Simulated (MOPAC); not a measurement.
MOPAC input (AM1):

```
AM1 1SCF GEO-OK AUX(PRECISION=9) THREADS=1
C4H6

C     1.61867500 1    0.01151400 1   -0.05790500 1
C     0.15210900 1    0.08236000 1    0.04169700 1
C    -0.93394300 1    0.66228200 1    0.42136100 1
C    -1.12049600 1   -0.63363000 1   -0.32277600 1
H     1.98897300 1   -0.90367400 1    0.41198800 1
H     1.92841200 1   -0.02334400 1   -1.10592000 1
H     2.09549300 1    0.86826300 1    0.41995400 1
H    -1.43204400 1    1.47774200 1    0.91417100 1
H    -1.40800900 1   -1.53412600 1    0.22085200 1
H    -1.47089500 1   -0.62001200 1   -1.35530900 1
```

From the output:

```
                                                       MOPAC v23.2.5 Linux

          FINAL HEAT OF FORMATION =         67.41486 KCAL/MOL =     282.06379 KJ/MOL

          COSMO AREA              =        103.69 SQUARE ANGSTROMS
          COSMO VOLUME            =         86.30 CUBIC ANGSTROMS

          IONIZATION POTENTIAL    =          9.687454 EV
          HOMO LUMO ENERGIES (EV) =         -9.687  1.170
          NO. OF FILLED LEVELS    =         11
          MOLECULAR WEIGHT        =         54.0914         POINT GROUP:  Cs

          MOLECULAR DIMENSIONS (Angstroms)

            Atom       Atom       Distance
            H    10    H     7     4.25272
            H     8    H     6     3.94025
            H     9    H     6     1.93926

          SCF CALCULATIONS        =          1

   ATOM   CHEMICAL          X               Y               Z
  NUMBER   SYMBOL      (ANGSTROMS)     (ANGSTROMS)     (ANGSTROMS)

     1       C          1.61867500  *   0.01151400  *  -0.05790500  *
     2       C          0.15210900  *   0.08236000  *   0.04169700  *
     3       C         -0.93394300  *   0.66228200  *   0.42136100  *
     4       C         -1.12049600  *  -0.63363000  *  -0.32277600  *
     5       H          1.98897300  *  -0.90367400  *   0.41198800  *
     6       H          1.92841200  *  -0.02334400  *  -1.10592000  *
     7       H          2.09549300  *   0.86826300  *   0.41995400  *
     8       H         -1.43204400  *   1.47774200  *   0.91417100  *
     9       H         -1.40800900  *  -1.53412600  *   0.22085200  *
    10       H         -1.47089500  *  -0.62001200  *  -1.35530900  *

                             CARTESIAN COORDINATES

   1    C        1.618675000     0.011514000    -0.057905000
   2    C        0.152109000     0.082360000     0.041697000
   3    C       -0.933943000     0.662282000     0.421361000
   4    C       -1.120496000    -0.633630000    -0.322776000
   5    H        1.988973000    -0.903674000     0.411988000
   6    H        1.928412000    -0.023344000    -1.105920000
   7    H        2.095493000     0.868263000     0.419954000
   8    H       -1.432044000     1.477742000     0.914171000
   9    H       -1.408009000    -1.534126000     0.220852000
  10    H       -1.470895000    -0.620012000    -1.355309000

           Empirical Formula: C4 H6  =    10 atoms

      MOLECULAR POINT GROUP   :   Cs

                  EIGENVALUES
 -38.70146 -30.40915 -23.36982 -19.49435 -15.48237 -15.38830 -14.50894 -13.58591
 -12.22158 -11.04906  -9.68745   1.16959   2.98249   3.66948   3.99834   4.51851
   4.69434   4.77866   4.90103   4.94709   5.04927   5.67049

              NET ATOMIC CHARGES AND DIPOLE CONTRIBUTIONS

  ATOM NO.   TYPE          CHARGE      No. of ELECS.   s-Pop       p-Pop
    1          C          -0.130868        4.1309     1.19183     2.93904
    2          C          -0.146569        4.1466     1.21897     2.92760
    3          C          -0.196390        4.1964     1.24380     2.95259
    4          C          -0.158063        4.1581     1.21571     2.94236
    5          H           0.088027        0.9120     0.91197
    6          H           0.088027        0.9120     0.91197
    7          H           0.085801        0.9142     0.91420
    8          H           0.183751        0.8162     0.81625
    9          H           0.093142        0.9069     0.90686
   10          H           0.093142        0.9069     0.90686
 DIPOLE           X         Y         Z       TOTAL
 POINT-CHG.     0.575     0.098     0.034     0.584
 HYBRID        -0.029     0.082     0.049     0.100
 SUM            0.546     0.179     0.082     0.581

          ATOMIC ORBITAL ELECTRON POPULATIONS

     Atom    s        px        py        pz
    1  C   1.19183   0.88864   1.02483   1.02556
    2  C   1.21897   0.92419   1.00915   0.99426
    3  C   1.24380   0.98634   0.97266   0.99359
    4  C   1.21571   0.99688   0.94564   0.99983
    5  H   0.91197
    6  H   0.91197
    7  H   0.91420
    8  H   0.81625
    9  H   0.90686
   10  H   0.90686

 **********************
 *                    *
 * JOB ENDED NORMALLY *
 *                    *
 **********************

 == MOPAC DONE ==
```

The geometry given is a B3LYP-D3(BJ)/def2-TZVP minimum.
